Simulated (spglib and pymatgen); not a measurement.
Space group I4/mmm (No. 139); a = b = 4.009 Å, c = 10.094 Å, α = β = γ = 90.00°

```csv
atom,site,symmetry,x,y,z
Ca,2a,4/mmm,0.0000,0.0000,0.0000
Co,4d,-4m2,0.0000,0.5000,0.2500
As,4e,4mm,0.0000,0.0000,0.3635
```

How many optical modes are there at Γ, of which symmetry, and which show in IR and Raman spectra?

Point group 4/mmm, 5 atoms in the primitive cell, 15 modes. Γ = A1g + B1g + 2Eg + 3A2u + 3Eu. Acoustic: A2u + Eu. IR active: 2A2u + 2Eu. Raman active: A1g + B1g + 2Eg. Silent: none. (Labels as in phonopy's character tables, standard setting.)

Can this crystal be polar, piezoelectric or chiral, and how many independent tensor components has it?

Point group: 4/mmm
Centre of inversion: yes
Chiral (Sohncke) group: no
Spontaneous polarisation: forbidden
Dielectric tensor: 2 independent; non-zero ε11, ε22, ε33
Piezoelectric tensor: all zero
Elastic tensor: 6 independent; non-zero C11, C12, C13, C22, C23, C33, C44, C55, C66

(Cartesian frame: a along x, b in the xy plane; Voigt indices.)

The structure is the DFT-relaxed one (GGA, GGA+U or r2SCAN) of Materials Project entry mp-569298. Worked out with spglib and pymatgen to 0.01 Å.
